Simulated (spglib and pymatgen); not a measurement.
# Ca3GdAl8 in R3m

Space group R3m, hexagonal axes (No. 160); a = 5.6749 Å, b = 5.6749 Å, c = 27.5519 Å, α = 90.00°, β = 90.00°, γ = 120.00°

| atom | site | symmetry | x | y | z |
|---|---|---|---|---|---|
| Ca | 3a | 3m | 0.0000 | 0.0000 | 0.6249 |
| Ca | 3a | 3m | 0.0000 | 0.0000 | 0.0001 |
| Ca | 3a | 3m | 0.0000 | 0.0000 | 0.5000 |
| Gd | 3a | 3m | 0.0000 | 0.0000 | 0.1250 |
| Al | 9b | .m | 0.0002 | 0.5001 | 0.0627 |
| Al | 9b | .m | 0.3327 | 0.1664 | 0.2289 |
| Al | 3a | 3m | 0.0000 | 0.0000 | 0.8123 |
| Al | 3a | 3m | 0.0000 | 0.0000 | 0.3125 |

**Question.** Decompose the zone-centre vibrations into irreducible representations and say which are IR or Raman active.

**Answer.** Point group 3m, 12 atoms in the primitive cell, 36 modes. Γ = 10A1 + 2A2 + 12E. Acoustic: A1 + E. IR active: 9A1 + 11E. Raman active: 9A1 + 11E. Silent: 2A2. (Labels as in phonopy's character tables, standard setting.)

Structure: Materials Project mp-1228401, relaxed with DFT. By spglib and pymatgen, symprec 0.01 Å.
